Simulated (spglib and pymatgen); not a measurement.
**La$_{3}$CrW(SO$_{2}$)$_{3}$ structure problem**

Space group P6₃/m (No. 176); a = 9.4978 Å, b = 9.4978 Å, c = 5.6307 Å, α = 90.00°, β = 90.00°, γ = 120.00°

| atom | site | symmetry | x | y | z |
|---|---|---|---|---|---|
| La | 6h | m.. | 0.4085 | 0.3196 | 0.2500 |
| Cr | 2b | -3.. | 0.0000 | 0.0000 | 0.0000 |
| W | 2c | -6.. | 0.3333 | 0.6667 | 0.2500 |
| S | 6h | m.. | 0.0455 | 0.2268 | 0.2500 |
| O | 12i | 1 | 0.1605 | 0.6341 | 0.0248 |

Question: Compute the powder pattern for neutron radiation (λ = 1.5401 Å).

Answer: Simulated powder pattern, neutron, λ = 1.5401 Å (kinematic, ideal powder, no thermal factors, coherent scattering alone; the 30 strongest lines at most, above 1 %, up to 2θ = 90°):

| 2θ (°) | I/Imax (%) | hkl |
|---|---|---|
| 10.74 | 52 | (1 0 -1 0) |
| 24.49 | 36 | (1 1 -2 1) |
| 26.81 | 17 | (2 0 -2 1) |
| 32.87 | 59 | (2 1 -3 1)+(1 2 -3 1) |
| 37.08 | 19 | (1 1 -2 2) |
| 37.85 | 11 | (2 2 -4 0) |
| 39.46 | 49 | (1 3 -4 0)+(3 1 -4 0) |
| 43.31 | 100 | (2 1 -3 2)+(1 2 -3 2) |
| 46.16 | 20 | (3 0 -3 2) |
| 46.99 | 16 | (4 0 -4 1) |
| 48.17 | 32 | (3 2 -5 0)+(2 3 -5 0) |
| 50.81 | 20 | (4 1 -5 0)+(1 4 -5 0) |
| 50.98 | 17 | (2 3 -5 1)+(3 2 -5 1) |
| 51.50 | 69 | (1 3 -4 2)+(3 1 -4 2) |
| 57.27 | 29 | (2 1 -3 3)+(1 2 -3 3) |
| 59.39 | 11 | (2 4 -6 0)+(4 2 -6 0) |
| 61.17 | 17 | (1 4 -5 2)+(4 1 -5 2) |
| 61.85 | 12 | (4 2 -6 1)+(2 4 -6 1) |
| 62.83 | 22 | (1 5 -6 0)+(5 1 -6 0) |
| 66.33 | 25 | (0004) |
| 70.71 | 33 | (2 3 -5 3)+(3 2 -5 3) |
| 73.80 | 18 | (5 2 -7 1)+(2 5 -7 1) |
| 77.33 | 20 | (6 0 -6 2) |
| 78.36 | 26 | (3 4 -7 2)+(4 3 -7 2) |
| 80.00 | 23 | (1 3 -4 4)+(3 1 -4 4) |
| 80.40 | 45 | (5 2 -7 2)+(2 5 -7 2) |
| 86.08 | 22 | (3 2 -5 4)+(2 3 -5 4) |
| 88.09 | 18 | (4 1 -5 4)+(1 4 -5 4) |
| 89.49 | 16 | (4 4 -8 2) |
| 89.95 | 18 | (7 1 -8 0)+(1 7 -8 0) |

The structure is the DFT-relaxed one (GGA, GGA+U or r2SCAN) of Materials Project entry mp-866693. By spglib and pymatgen, symprec 0.01 Å.
